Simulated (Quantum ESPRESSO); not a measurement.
**Ca3AsCl3 (Pm-3m) under strain**

```
CELL_PARAMETERS angstrom
      5.75617     0.00000     0.00000
      0.00000     5.75617     0.00000
      0.00000     0.00000     5.75617
ATOMIC_POSITIONS crystal
  Ca 0.50000 0.00000 0.00000
  Ca 0.00000 0.50000 0.00000
  Ca 0.00000 0.00000 0.50000
  As 0.00000 0.00000 0.00000
  Cl 0.50000 0.00000 0.50000
  Cl 0.00000 0.50000 0.50000
  Cl 0.50000 0.50000 0.00000
```
The cell was made here from a computed Materials Project entry: atoms relaxed in the unchanged cell (PBE without dispersion, pw.x of a modified build of Quantum ESPRESSO, symmetry kept). The parent is Ca3AsCl3 in Pm-3m; whether this form has been observed was not checked. Stability against distortions was not tested.

The last row's change in full: strained by +2 % along the cube axis and by -1 % across it, atoms relaxed (PBE, pw.x of Quantum ESPRESSO); the other rows go along the same path.

Method: field gradients by PBE PAW (JTH datasets; density from pw.x of Quantum ESPRESSO, gradients reconstructed from it by a script), 25 Ha, k-mesh 4×4×4 through Γ. Values are those of the named site's first atom. Cores are frozen. Against all-electron runs on small test molecules, this scheme's |Vzz| missed by −8 % on As, −3 to −9 % on Cl. Ca had no test against all-electron runs.

```json
[
 {"axial strain (%)": "-2", "Vzz Ca1 (a.u.)": "-0.454", "Vzz Ca2 (a.u.)": "-0.636", "Vzz As (a.u.)": "-0.252", "Vzz Cl1 (a.u.)": "-0.588", "Vzz Cl2 (a.u.)": "-0.634"},
 {"axial strain (%)": "0", "Vzz Ca1 (a.u.)": "-0.515", "Vzz Ca2 (a.u.)": "-0.515", "Vzz As (a.u.)": "0.000", "Vzz Cl1 (a.u.)": "-0.606", "Vzz Cl2 (a.u.)": "-0.606"},
 {"axial strain (%)": "+2", "Vzz Ca1 (a.u.)": "-0.573", "Vzz Ca2 (a.u.)": "-0.399", "Vzz As (a.u.)": "0.240", "Vzz Cl1 (a.u.)": "-0.618", "Vzz Cl2 (a.u.)": "-0.574"}
]
```

As single numbers, gradients under 0.02 a.u. lie near what cutoff and mesh leave (some 0.003 a.u. in our sweeps); these rows share cutoff and mesh counts, so their differences are steadier.
